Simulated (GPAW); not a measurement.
# Ballistic transport through furan-2,5-dithiol between two Ag chains, from relaxation to T(E)

Aim: the conductance of furan-2,5-dithiol between two Ag chains after relaxation, and whether geometry, basis or functional moves it most.

Main program and level: GPAW 26.7.0; GPAW LCAO, PAW setups; relaxation of the junction within the symmetry of its start, lead ends held, in the first sound run; inputs show where later runs differ.

**1. Starting point**

The cell holds 23 atoms: 14 Ag, 2 S, 4 C, 1 O and 2 H. Cell: a = 14.145 Å, b = 9.000 Å, c = 42.782 Å, α = 90.0°, β = 90.0°, γ = 90.0°. Regions: left lead, 7 atoms (7 Ag); channel, 9 atoms (2 S, 4 C, 1 O and 2 H); right lead, 7 atoms (7 Ag). Vacuum lies along a and b. The structure is stacked along c, and the current runs across the ab planes.

**2. Relaxation**

Transmission follows bond lengths closely, so the atoms between the held lead ends are relaxed first, within whatever symmetry the start has.

Contents of run.py:

```python
import json
from ase import Atoms
from ase.constraints import FixAtoms
from ase.optimize import BFGS
from gpaw import GPAW, FermiDirac

device = Atoms(
    ['Ag', 'Ag', 'Ag', 'Ag', 'Ag', 'Ag', 'Ag', 'S', 'C', 'O', 'H', 'C', 'C', 'C', 'S', 'H', 'Ag', 'Ag', 'Ag', 'Ag', 'Ag', 'Ag', 'Ag'],
    positions=[
        [7.07259, 4.50000, 1.33000],
        [7.07259, 4.50000, 3.99000],
        [7.07259, 4.50000, 6.65000],
        [7.07259, 4.50000, 9.31000],
        [7.07259, 4.50000, 11.97000],
        [7.07259, 4.50000, 14.63000],
        [7.07259, 4.50000, 17.29000],
        [4.97105, 4.49998, 18.52982],
        [5.24933, 4.49998, 20.24487],
        [6.50715, 4.49999, 20.76878],
        [3.25000, 4.49999, 21.15171],
        [4.32498, 4.49999, 21.26723],
        [6.39604, 4.49999, 22.12829],
        [5.06131, 4.50000, 22.47784],
        [7.79627, 4.49999, 23.16147],
        [4.66240, 4.50001, 23.48236],
        [7.07259, 4.50000, 25.49168],
        [7.07259, 4.50000, 28.15168],
        [7.07259, 4.50000, 30.81168],
        [7.07259, 4.50000, 33.47168],
        [7.07259, 4.50000, 36.13168],
        [7.07259, 4.50000, 38.79168],
        [7.07259, 4.50000, 41.45168]],
    cell=[[14.14517, 0.0, 0.0], [0.0, 9.0, 0.0], [0.0, 0.0, 42.78168]],
    pbc=True)

device.set_constraint(FixAtoms([0, 1, 2, 3, 4, 5, 17, 18, 19, 20, 21, 22]))
device.calc = GPAW(mode='lcao', basis='dzp', xc='PBE', h=0.18,
                   kpts={'size': (1, 1, 2), 'gamma': True},
                   symmetry={'tolerance': 1e-3, 'extra_ids': [1, 1, 1, 1, 1, 1, 0, 0, 0, 0, 0, 0, 0, 0, 0, 0, 0, 1, 1, 1, 1, 1, 1]},
                   occupations=FermiDirac(0.1), maxiter=250,
                   mixer=dict(beta=0.1, nmaxold=8, weight=100.0),
                   convergence=dict(density=0.0001), txt='relax.txt')
path = []
opt = BFGS(device, maxstep=0.15)
opt.attach(lambda: path.append((device.get_potential_energy(), device.positions.tolist(), device.get_forces().tolist())))
relaxed = bool(opt.run(fmax=0.05, steps=50))
json.dump(dict(relaxed=relaxed, path=path, positions=device.positions.tolist(), moments=device.get_magnetic_moments().tolist(),
               forces=device.get_forces(apply_constraint=False).tolist()), open('result.json', 'w'))
```

The run is started by

```console
OMP_NUM_THREADS=1 OPENBLAS_NUM_THREADS=1 python run.py
```

Log:

```text
Step          Energy          fmax
BFGS:    0      -67.722603        2.182006
BFGS:    1      -67.861033        0.675335
BFGS:    2      -67.879022        0.375985
BFGS:    3      -67.890107        0.233682
BFGS:    4      -67.893222        0.214521
BFGS:    5      -67.895710        0.134951
BFGS:    6      -67.898556        0.229431
BFGS:    7      -67.901293        0.170737
BFGS:    8      -67.903166        0.106439
BFGS:    9      -67.904113        0.111334
BFGS:   10      -67.905675        0.273491
BFGS:   11      -67.907065        0.224624
BFGS:   12      -67.905710        0.432551
BFGS:   13      -67.908602        0.102471
BFGS:   14      -67.909218        0.103662
BFGS:   15      -67.910523        0.324466
[...]
BFGS:   28      -67.576060        5.021126
BFGS:   29      -67.908661        0.675770
BFGS:   30      -67.917465        0.275464
BFGS:   31      -67.918452        0.260260
BFGS:   32      -67.914684        0.356972
BFGS:   33      -67.918962        0.073676
BFGS:   34      -67.919266        0.053140
BFGS:   35      -67.919291        0.034472
```

It took 43 min on 1 thread of Arm Neoverse V1, shared host; peak memory 2.7 GiB.

The steps of the relaxation (22 of 36):

```csv
step,energy less that of the first step (eV),largest force (eV/Å)
1,0.0000,2.1820
3,-0.1569,0.3760
4,-0.1679,0.2337
6,-0.1735,0.1350
8,-0.1791,0.1707
9,-0.1810,0.1064
11,-0.1836,0.2735
13,-0.1837,0.4326
14,-0.1865,0.1025
16,-0.1886,0.3245
18,-0.1906,0.3008
19,-0.1927,0.1478
21,-0.1942,0.0760
23,-0.1955,0.1245
24,-0.1959,0.1319
26,-0.1961,0.2100
28,-0.1968,0.1477
29,0.1469,5.0211
31,-0.1956,0.2755
33,-0.1929,0.3570
34,-0.1971,0.0737
36,-0.1974,0.0345
```

The atoms that moved most (Å):

```csv
atom,dx,dy,dz,length
Ag7,-0.107,0.000,-0.006,0.107
Ag17,0.106,0.000,-0.004,0.106
H16,-0.050,0.000,0.079,0.093
C13,0.001,0.000,0.086,0.086
C14,-0.047,0.000,0.057,0.074
S8,-0.013,0.000,0.072,0.073
C12,-0.025,0.000,0.061,0.065
O10,0.027,0.000,0.047,0.054
```

The relaxation lowered the energy of the cell by 0.197 eV (energies extrapolated to zero smearing; the optimiser's log prints free energies). The largest force left on a free atom is 0.034 eV/Å.

**3. GPAW, dzp**

Localised orbitals split the wire into layers that couple to their neighbours alone, which is what the Green's function method needs; double zeta with polarisation is the usual level for numbers.

This step: GPAW LCAO, PAW setups; Landauer transmission from Green's functions with principal layers (ASE), zero bias (GPAW 26.7.0).

Contents of run.py:

```python
import json
import numpy as np
from ase import Atoms
from ase.transport.calculators import TransportCalculator
from gpaw import GPAW, FermiDirac
from gpaw.lcao.tools import get_lcao_hamiltonian
from scipy.linalg import eigh

# The junction with lead layers at both ends, along the third cell vector
device = Atoms(
    ['Ag', 'Ag', 'Ag', 'Ag', 'Ag', 'Ag', 'Ag', 'S', 'C', 'O', 'H', 'C', 'C', 'C', 'S', 'H', 'Ag', 'Ag', 'Ag', 'Ag', 'Ag', 'Ag', 'Ag'],
    positions=[
        [7.07259, 4.50000, 1.33000],
        [7.07259, 4.50000, 3.99000],
        [7.07259, 4.50000, 6.65000],
        [7.07259, 4.50000, 9.31000],
        [7.07259, 4.50000, 11.97000],
        [7.07259, 4.50000, 14.63000],
        [6.96557, 4.50000, 17.28414],
        [4.95797, 4.49998, 18.60213],
        [5.25520, 4.49998, 20.27541],
        [6.53401, 4.49999, 20.81584],
        [3.20891, 4.49999, 21.17699],
        [4.30019, 4.49999, 21.32782],
        [6.39724, 4.49999, 22.21404],
        [5.01404, 4.50000, 22.53441],
        [7.82347, 4.49999, 23.14709],
        [4.61277, 4.50001, 23.56095],
        [7.17829, 4.50000, 25.48783],
        [7.07259, 4.50000, 28.15168],
        [7.07259, 4.50000, 30.81168],
        [7.07259, 4.50000, 33.47168],
        [7.07259, 4.50000, 36.13168],
        [7.07259, 4.50000, 38.79168],
        [7.07259, 4.50000, 41.45168]],
    cell=[[14.14517, 0.0, 0.0], [0.0, 9.0, 0.0], [0.0, 0.0, 42.78168]],
    pbc=True)

# One principal layer of the lead: the first 4 atoms of the device
lead = Atoms(
    ['Ag', 'Ag', 'Ag', 'Ag'],
    positions=[
        [7.07259, 4.50000, 1.33000],
        [7.07259, 4.50000, 3.99000],
        [7.07259, 4.50000, 6.65000],
        [7.07259, 4.50000, 9.31000]],
    cell=[[14.14517, 0.0, 0.0], [0.0, 9.0, 0.0], [0.0, 0.0, 10.64]],
    pbc=True)

settings = dict(mode='lcao', basis='dzp', xc='PBE', h=0.18,
                occupations=FermiDirac(0.1), maxiter=250,
                mixer=dict(beta=0.1, nmaxold=8, weight=100.0),
                convergence=dict(density=0.0001))
energies = np.arange(-2, 2 + 1e-9, 0.025)
eta = 0.0001
n1, n2 = 1, 1
# k and -k transmit alike, so half of the mesh across the current serves
mesh = [(i, j) for i in range(n1) for j in range(n2) if (i, j) <= (-i % n1, -j % n2)]
weights = np.array([1 if (i, j) == (-i % n1, -j % n2) else 2 for i, j in mesh]) / (n1 * n2)

# [... helper functions left out ...]
fermi_lead = ground_state(lead, (1, 1, 11), 'lead.txt')
fermi_device = ground_state(device, (1, 1, 2), 'device.txt')
# [... loop over the mesh left out, but for ...]
        # Shift the lead onto the potential of the device's first layer
        shift = ((H[:, 0, 0] - H0[:, 0, 0]) / S0[0, 0]).real.mean()
# [...]
kT = 8.617333e-5 * 300
bias = [0.1, 0.2, 0.5, 1.0, 1.5, 2.0]
# [... integrals and printing left out ...]
```

Log:

```text
basis functions: device 479, principal layer 108
Fermi level: lead -4.1369 eV, device -3.9782 eV; lead shifted by -0.0027 eV
largest coupling past the next layer 3.56e-05 eV, largest misfit of the first layer 0.114 eV
  E-E_F (eV)   T (one spin)  [channel counts left out]
    -2.000    2.0022e-01
    -1.975    2.0616e-01
    -1.950    2.1166e-01
    -1.925    2.1800e-01
    -1.900    2.2706e-01
    -1.875    2.4101e-01
    -1.850    2.6159e-01
    -1.825    2.8751e-01
    -1.800    3.0114e-01
    -1.775    3.3293e-01
    -1.750    8.7854e-01
    -1.725    2.8084e-01
    -1.700    1.3189e-01
    -1.675    9.3624e-02
    -1.650    8.3528e-02
    -1.625    3.5613e-02
[...]
1.825    3.5774e-04
     1.850    3.3104e-04
     1.875    3.0478e-04
     1.900    2.7899e-04
     1.925    2.5374e-04
     1.950    2.2907e-04
     1.975    2.0503e-04
     2.000    1.8171e-04
conductance at 300 K: 0.005021 G0 a cell; thermopower 7.423 uV/K
current from the zero-bias T(E) at 0.1 V: 0.038824 uA
current from the zero-bias T(E) at 0.2 V: 0.077183 uA
current from the zero-bias T(E) at 0.5 V: 0.18526 uA
current from the zero-bias T(E) at 1.0 V: 0.3294 uA
current from the zero-bias T(E) at 1.5 V: 0.43744 uA
current from the zero-bias T(E) at 2.0 V: 0.51385 uA
```

Elapsed: 4.1 min, on 1 thread; peak memory 3 GiB.

This step gave:

* conductance: 0.005021 G₀
* thermopower: 7.423 μV/K
* largest coupling past the next principal layer: 3.56e-5 eV
* largest misfit of the first principal layer: 0.1141 eV
* shift that aligns the lead: -0.002689 eV
* basis functions of the junction: 479
* basis functions of a principal layer: 108
* transmission at the Fermi level (one spin): 0.005050

One spin. The transmission, zone mean by energy, zero at the Fermi level:

energy (eV), log10 transmission, zone mean and a bar from the least value:
```
   -2.000       -0.7 ############################
   -1.900       -0.6 ############################
   -1.800       -0.5 #############################
   -1.750       -0.1 ##############################
   -1.700       -0.9 ############################
   -1.600       -7.9 ########
   -1.500      -10.9 
   -1.400      -10.9 
   -1.300      -10.9 
   -1.200      -10.9 
   -1.100      -10.9 
   -1.000       -2.8 ######################
   -0.900       -2.6 #######################
   -0.800       -2.5 #######################
   -0.700       -2.5 #######################
   -0.600       -2.4 #######################
   -0.500       -2.4 ########################
   -0.400       -2.3 ########################
   -0.300       -2.3 ########################
   -0.200       -2.3 ########################
   -0.100       -2.3 ########################
    0.000       -2.3 ########################
    0.100       -2.4 ########################
    0.200       -2.4 #######################
    0.300       -2.5 #######################
    0.400       -2.6 #######################
    0.500       -2.6 #######################
    0.600       -2.7 #######################
    0.700       -2.7 #######################
    0.800       -2.8 ######################
    0.900       -2.8 ######################
    1.000       -2.9 ######################
    1.100       -2.9 ######################
    1.200       -3.0 ######################
    1.300       -3.0 ######################
    1.400       -3.1 ######################
    1.500       -3.1 ######################
    1.600       -3.2 #####################
    1.700       -3.3 #####################
    1.800       -3.4 #####################
    1.900       -3.6 ####################
    2.000       -3.7 ####################
```

Not self-consistent under bias; the bias window is split evenly. Current through one cell, from the zero-bias transmission against bias:

```csv
bias (V),"current through one cell, from the zero-bias transmission (μA)"
0.100,0.0388
0.200,0.0772
0.500,0.185
1.000,0.329
1.500,0.437
2.000,0.514
```

Transmission of the three most open eigenchannels against energy, zero at the Fermi level:

```csv
energy (eV),channel 1,channel 2,channel 3
-2.000,0.129,0.0716,6.1e-5
-1.900,0.115,0.112,3.1e-5
-1.800,0.236,0.0649,8.4e-6
-1.700,0.132,3.9e-10,1.5e-11
-1.600,1.2e-8,1.9e-11,0
-1.500,1.2e-11,0,0
-1.400,1.2e-11,0,0
-1.300,1.2e-11,0,0
-1.200,1.1e-11,0,0
-1.100,9.9e-12,1.6e-12,0
-1.000,0.00160,0,0
-0.900,0.00230,8.3e-12,0
-0.800,0.00294,1.1e-11,0
-0.700,0.00338,1.2e-11,0
-0.600,0.00365,1.2e-11,0
-0.500,0.00399,1.3e-11,0
-0.400,0.00447,1.3e-11,0
-0.300,0.00502,1.3e-11,0
-0.200,0.00541,1.3e-11,0
-0.100,0.00543,1.3e-11,0
0.000,0.00505,1.3e-11,0
0.100,0.00442,1.3e-11,0
0.200,0.00375,1.4e-11,0
0.300,0.00316,1.4e-11,0
0.400,0.00268,1.4e-11,0
0.500,0.00231,1.4e-11,0
0.600,0.00203,1.4e-11,0
0.700,0.00181,1.4e-11,0
0.800,0.00163,1.4e-11,0
0.900,0.00148,1.4e-11,0
1.000,0.00135,1.3e-11,0
1.100,0.00122,1.3e-11,0
1.200,0.00110,1.3e-11,0
1.300,9.7e-4,1.3e-11,0
1.400,8.5e-4,1.3e-11,0
1.500,7.3e-4,1.2e-11,0
1.600,6.1e-4,1.2e-11,0
1.700,5.0e-4,1.1e-11,0
1.800,3.8e-4,1.1e-11,0
1.900,2.8e-4,9.4e-12,0
2.000,1.8e-4,7.8e-12,0
```

Couplings past the next layer reach 3.6e-5 eV, small enough to drop; the matrix elements of the cell's first layer differ from the bulk lead's by up to 0.11 eV. That layer keeps its own values in the calculation, and only beyond it is the lead taken as perfect. The Fermi levels of lead and junction count from different zeros of potential, one for each periodic cell; with both set to zero, the small remaining shift is what aligns them. By hand: G = 0.005021 × 77.48 μS = 0.389 μS, a resistance of 2570 kΩ; at 0.1 V a linear junction would pass 0.0389 μA, and the integral over the bias window gives 0.0388 μA. Mott's formula, S = -(π²/3)(k_B²T/e) d ln T/dE, has the prefactor 7.33 μV/K·eV at 300 K; T = 0.005176 at -0.025 eV and 0.004907 at 0.025 eV give a slope of -1.07 per eV and S = 7.81 μV/K, beside 7.42 μV/K from the thermal integral, which interpolates the same grid.

**4. GPAW, szp: basis = "szp(dzp)"**

The second zeta is dropped, the polarisation orbitals stay.

Changes to run.py since step 3:

```diff
@@ -49,3 +49,3 @@
 
-settings = dict(mode='lcao', basis='dzp', xc='PBE', h=0.18,
+settings = dict(mode='lcao', basis='szp(dzp)', xc='PBE', h=0.18,
                 occupations=FermiDirac(0.1), maxiter=250,
```

Log:

```text
basis functions: device 281, principal layer 60
Fermi level: lead -4.0868 eV, device -4.0892 eV; lead shifted by 0.0019 eV
largest coupling past the next layer 3.56e-05 eV, largest misfit of the first layer 0.121 eV
  E-E_F (eV)   T (one spin)  channels
    -2.000    1.5966e-01    3.0000
    -1.975    1.6599e-01    3.0000
    -1.950    1.7022e-01    3.0000
    -1.925    1.7206e-01    3.0000
    -1.900    1.7186e-01    3.0000
    -1.875    1.7060e-01    3.0000
    -1.850    1.6959e-01    3.0000
    -1.825    1.6987e-01    3.0000
    -1.800    1.7096e-01    3.0000
    -1.775    1.6576e-01    3.0000
    -1.750    9.6559e-02    3.0000
    -1.725    1.1240e-01    1.0000
    -1.700    3.6722e-01    1.0000
    -1.675    8.7513e-01    1.0000
    -1.650    3.0010e-01    1.0000
    -1.625    1.1153e-01    1.0000
[...]
1.825    1.4292e-03    1.0000
     1.850    1.3862e-03    1.0000
     1.875    1.3432e-03    1.0000
     1.900    1.3001e-03    1.0000
     1.925    1.2571e-03    1.0000
     1.950    1.2140e-03    1.0000
     1.975    1.1709e-03    1.0000
     2.000    1.1278e-03    1.0000
conductance at 300 K: 0.007336 G0 a cell; thermopower 4.947 uV/K
current from the zero-bias T(E) at 0.1 V: 0.056696 uA
current from the zero-bias T(E) at 0.2 V: 0.11254 uA
current from the zero-bias T(E) at 0.5 V: 0.26763 uA
current from the zero-bias T(E) at 1.0 V: 0.46687 uA
current from the zero-bias T(E) at 1.5 V: 0.61127 uA
current from the zero-bias T(E) at 2.0 V: 0.70931 uA
```

Elapsed: 2.4 min, on 1 thread; peak memory 2.9 GiB.

This step gave:

```yaml
conductance: 0.007336 G₀
thermopower: 4.947 μV/K
largest_misfit_of_the_first_principal_layer: 0.1208 eV
shift_that_aligns_the_lead: 0.001893 eV
basis_functions_of_the_junction: 281
basis_functions_of_a_principal_layer: 60
transmission_at_the_fermi_level_one_spin: 0.007388
open_channels_of_the_lead_at_the_fermi_level_one_spin: 1
```

One spin. Table of transmission, zone mean by energy, zero at the Fermi level:

```csv
energy (eV),"transmission, zone mean"
-2.000,0.160
-1.800,0.171
-1.675,0.875
-1.600,0.0479
-1.400,2.4e-12
-1.200,2.4e-12
-1.000,8.1e-4
-0.800,0.00280
-0.600,0.00403
-0.400,0.00536
-0.200,0.00726
0.000,0.00739
0.200,0.00583
0.400,0.00444
0.600,0.00360
0.800,0.00311
1.000,0.00277
1.200,0.00246
1.400,0.00215
1.600,0.00181
1.800,0.00147
2.000,0.00113
```

Crossings of the lead's bands, unfolded to its shortest repeat. Open channels, zone mean against energy, zero at the Fermi level:

```csv
energy (eV),"open channels, zone mean"
-2.000,3
-1.900,3
-1.800,3
-1.700,1
-1.600,1
-1.500,0
-1.400,0
-1.300,0
-1.200,0
-1.100,0
-1.000,1
-0.900,1
-0.800,1
-0.700,1
-0.600,1
-0.500,1
-0.400,1
-0.300,1
-0.200,1
-0.100,1
0.000,1
0.100,1
0.200,1
0.300,1
0.400,1
0.500,1
0.600,1
0.700,1
0.800,1
0.900,1
1.000,1
1.100,1
1.200,1
1.300,1
1.400,1
1.500,1
1.600,1
1.700,1
1.800,1
1.900,1
2.000,1
```

Not self-consistent under bias; the bias window is split evenly. Table of current through one cell, from the zero-bias transmission by bias:

```csv
bias (V),"current through one cell, from the zero-bias transmission (μA)"
0.100,0.0567
0.200,0.113
0.500,0.268
1.000,0.467
1.500,0.611
2.000,0.709
```

The transmission of the three most open eigenchannels by energy, zero at the Fermi level:

```csv
energy (eV),channel 1,channel 2,channel 3
-2.000,0.107,0.0524,9.2e-5
-1.900,0.104,0.0680,6.8e-5
-1.800,0.0932,0.0777,3.4e-5
-1.700,0.367,1.2e-10,2.7e-12
-1.600,0.0479,4.8e-10,2.7e-12
-1.500,0,0,0
-1.400,2.4e-12,0,0
-1.300,2.4e-12,0,0
-1.200,2.4e-12,0,0
-1.100,0,0,0
-1.000,8.1e-4,1.2e-12,0
-0.900,0.00191,2.0e-12,0
-0.800,0.00280,2.1e-12,0
-0.700,0.00352,2.1e-12,0
-0.600,0.00403,2.0e-12,0
-0.500,0.00457,2.0e-12,0
-0.400,0.00536,1.9e-12,0
-0.300,0.00636,1.9e-12,0
-0.200,0.00726,1.8e-12,0
-0.100,0.00765,1.7e-12,0
0.000,0.00739,1.7e-12,0
0.100,0.00667,1.6e-12,0
0.200,0.00583,1.6e-12,0
0.300,0.00506,1.5e-12,0
0.400,0.00444,1.5e-12,0
0.500,0.00396,1.4e-12,0
0.600,0.00360,1.4e-12,0
0.700,0.00333,1.4e-12,0
0.800,0.00311,1.3e-12,0
0.900,0.00293,1.3e-12,0
1.000,0.00277,1.3e-12,0
1.100,0.00261,1.2e-12,0
1.200,0.00246,1.2e-12,0
1.300,0.00231,1.2e-12,0
1.400,0.00215,1.2e-12,0
1.500,0.00198,1.2e-12,0
1.600,0.00181,1.2e-12,0
1.700,0.00164,1.2e-12,0
1.800,0.00147,1.2e-12,0
1.900,0.00130,1.2e-12,0
2.000,0.00113,1.2e-12,0
```

The conductance, 0.00734 G₀, lies 46 % above that of the dzp run.

[end of part 1 of 2]

[Logs are printed without paths, hosts, clocks, repeated set-up lines and the standing remarks that a program may print on its own settings, such as how far it seeks lower states.]

[Hosts, paths, dates, database ids (printed as entryN), source tags and the programs' standing remarks are cut or masked in the printed files.]
